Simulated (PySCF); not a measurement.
Gas-phase reaction: 2 SiO + SiF4 ⇌ 2 SiOF2 + Si

Energies from PySCF (xtb for GFN2), thermal terms from the rigid-rotor harmonic-oscillator model, ideal gas at 1 bar. † marks an energy on the PBE0/def2-TZVP geometry and frequencies; other levels use their own. MP2 freezes the core. Open shells (unrestricted): Si (multiplicity 3, electronic degeneracy 9); the rest are closed-shell singlets. GFN2 has no spin-polarisation term. Spin-orbit splitting is ignored; it lowers the true energy and changes the entropy of Si. SiOF2: computed as isolated molecules; such fragments, hydroxides, amides, oligomers or adducts are transient or little studied in the gas. MP2 isn't extrapolated to the basis-set limit; its ΔH°(298 K) is 453.0 kJ in def2-SVP and 440.8 kJ in def2-TZVPP. The harmonic model lacks anharmonicity and excited electronic states, which grow with temperature; levels with a mode under 35 cm⁻¹ are left out.

ΔH° and ΔS° at 298 K: BLYP/def2-TZVP† 442 kJ, 16 J/K; GFN2-xTB 295 kJ, 10 J/K; HF/def2-TZVP† 356 kJ, 16 J/K; MP2/def2-SVP† 453 kJ, 16 J/K; PBE/def2-SVP 432 kJ, 17 J/K.

**Question.** With the heat capacities included, give log10 K (1 bar) at 500, 1000, 1400, 1600, 1800 K from BLYP/def2-TZVP†, GFN2-xTB, HF/def2-TZVP†, MP2/def2-SVP†, PBE/def2-SVP.

**Answer.** 
```
T (K)  BLYP/def2-TZVP†  GFN2-xTB  HF/def2-TZVP†  MP2/def2-SVP†  PBE/def2-SVP
-----  ---------------  --------  -------------  -------------  ------------
500              -45.3     -30.3          -36.3          -46.5         -44.2
1000             -22.2     -14.8          -17.7          -22.7         -21.6
1400             -15.5     -10.3          -12.3          -15.9         -15.1
1600             -13.4      -8.9          -10.6          -13.8         -13.0
1800             -11.8      -7.9           -9.3          -12.1         -11.4
```
